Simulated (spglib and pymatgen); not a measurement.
Simulated powder pattern, Co Kα, λ = 1.79026 Å (kinematic, ideal powder, no thermal factors, no anomalous dispersion; the 14 strongest lines at most, above 1 %, up to 2θ = 90°):

| 2θ (°) | I/Imax (%) |
|---|---|
| 25.93 | 6.6 |
| 27.07 | 27 |
| 35.42 | 100 |
| 41.69 | 87 |
| 46.45 | 27 |
| 49.75 | 7.3 |
| 55.83 | 28 |
| 64.16 | 11 |
| 69.88 | 16 |
| 72.03 | 27 |
| 73.37 | 12 |
| 76.09 | 16 |
| 79.48 | 12 |
| 88.11 | 7.8 |

**Question.** Which structure gives this pattern?
(A) EuMgPb, Pnma (No. 62), a = 8.1401 Å, b = 4.9355 Å, c = 9.0158 Å, α = β = γ = 90.00°
(B) CdPbF6, R-3, hexagonal axes (No. 148), a = b = 5.2879 Å, c = 15.3358 Å, α = β = 90.00°, γ = 120.00°
(C) EuCdPb, P6₃mc (No. 186), a = b = 5.0315 Å, c = 7.9783 Å, α = β = 90.00°, γ = 120.00°
(D) Eu(CdAs)2, P-3m1 (No. 164), a = b = 4.4704 Å, c = 7.2776 Å, α = β = 90.00°, γ = 120.00°

**Answer.** C, EuCdPb, P6₃mc (No. 186), a = b = 5.0315 Å, c = 7.9783 Å, α = β = 90.00°, γ = 120.00°

Other candidates: Eu(CdAs)2, DFT-relaxed, Materials Project mp-1070314; CdPbF6, DFT-relaxed, Materials Project mp-37216; EuMgPb, DFT-relaxed, Materials Project mp-1103008.

The structure is the DFT-relaxed one (GGA, GGA+U or r2SCAN) of Materials Project entry mp-1018696. By spglib and pymatgen, symprec 0.01 Å.
